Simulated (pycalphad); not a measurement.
Computed with pycalphad from the COST 507 light-alloy database (1999), at 1 atm. The data set is of 1999 and partly superseded. Kinetics are ignored, which matters at the lower temperatures.

Molar enthalpy of Al-0.26Ti (at.%) in equilibrium (SER reference):

```json
[
 {"T (K)": "1850", "H (kJ/mol)": "57.70", "phases": "LIQUID"},
 {"T (K)": "1775", "H (kJ/mol)": "55.32", "phases": "LIQUID"},
 {"T (K)": "1700", "H (kJ/mol)": "52.93", "phases": "LIQUID"},
 {"T (K)": "1625", "H (kJ/mol)": "50.55", "phases": "LIQUID"},
 {"T (K)": "1550", "H (kJ/mol)": "48.17", "phases": "LIQUID"},
 {"T (K)": "1475", "H (kJ/mol)": "45.78", "phases": "LIQUID"},
 {"T (K)": "1400", "H (kJ/mol)": "43.40", "phases": "LIQUID"},
 {"T (K)": "1325", "H (kJ/mol)": "41.02", "phases": "LIQUID"},
 {"T (K)": "1250", "H (kJ/mol)": "38.64", "phases": "LIQUID"},
 {"T (K)": "1175", "H (kJ/mol)": "36.26", "phases": "LIQUID"},
 {"T (K)": "1100", "H (kJ/mol)": "33.87", "phases": "LIQUID"},
 {"T (K)": "1075", "H (kJ/mol)": "33.08", "phases": "LIQUID"},
 {"T (K)": "1025", "H (kJ/mol)": "31.43", "phases": "LIQUID + AL3M_D022"},
 {"T (K)": "950", "H (kJ/mol)": "28.95", "phases": "LIQUID + AL3M_D022"},
 {"T (K)": "925", "H (kJ/mol)": "17.56", "phases": "FCC_A1"},
 {"T (K)": "900", "H (kJ/mol)": "16.73", "phases": "FCC_A1"},
 {"T (K)": "875", "H (kJ/mol)": "15.91", "phases": "FCC_A1"},
 {"T (K)": "800", "H (kJ/mol)": "13.54", "phases": "FCC_A1"},
 {"T (K)": "725", "H (kJ/mol)": "11.25", "phases": "FCC_A1 + AL3M_D022"},
 {"T (K)": "650", "H (kJ/mol)": "9.03", "phases": "FCC_A1 + AL3M_D022"},
 {"T (K)": "575", "H (kJ/mol)": "6.89", "phases": "FCC_A1 + AL3M_D022"},
 {"T (K)": "500", "H (kJ/mol)": "4.82", "phases": "FCC_A1 + AL3M_D022"}
]
```

Cooling from 1075 K to 925 K, across the freezing range, releases 15.5 kJ/mol, or 574 J/g. The slope is 32 J/(mol K) in the liquid and 33 J/(mol K) just below the solidus, where it includes any heat of precipitation. Liquidus 1055 K, solidus 935 K. Changes were sought between steps of 25 K, so a narrower field can be missed.

Database names, with the compositions (at.%) that they take in these runs: AL3M_D022: Al 75 Ti 25. FCC_A1 is fcc.
